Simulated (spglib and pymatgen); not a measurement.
Space group R3m, hexagonal axes (No. 160); a = 8.9548 Å, b = 8.9548 Å, c = 13.0801 Å, α = 90.00°, β = 90.00°, γ = 120.00°

| atom | site | symmetry | x | y | z |
|---|---|---|---|---|---|
| Ca | 3a | 3m | 0.0000 | 0.0000 | 0.6620 |
| Ca | 3a | 3m | 0.0000 | 0.0000 | 0.3392 |
| Al | 3a | 3m | 0.0000 | 0.0000 | 0.0962 |
| Zn | 9b | .m | 0.1697 | 0.3395 | 0.1794 |
| Zn | 9b | .m | 0.0063 | 0.5032 | 0.1547 |
| Zn | 18c | 1 | 0.2966 | 0.2966 | 0.0000 |
| Zn | 9b | .m | 0.3345 | 0.1672 | 0.1668 |
| Zn | 3a | 3m | 0.0000 | 0.0000 | 0.8996 |

Question: Which reflections appear in the electron diffraction pattern down [1 -1 0]?

Answer: one of each Friedel pair, out to 0.67 1/Å (kinematic intensities, thin crystal, no double diffraction; above 0.5 % of the strongest):

```csv
hkl,g (1/Å),d (Å),I (%)
110,0.223,4.477,2.4
003,0.229,4.360,0.9
113,0.320,3.124,2.4
1 1 -3,0.320,3.124,2.4
220,0.447,2.239,47
006,0.459,2.180,100
223,0.502,1.992,39
2 2 -3,0.502,1.992,39
116,0.510,1.960,10.0
1 1 -6,0.510,1.960,10.0
226,0.640,1.562,10
2 2 -6,0.640,1.562,10
330,0.670,1.492,3.4
```

Structure: Materials Project mp-1227383, relaxed with DFT. Analysis: spglib and pymatgen, 0.01 Å.
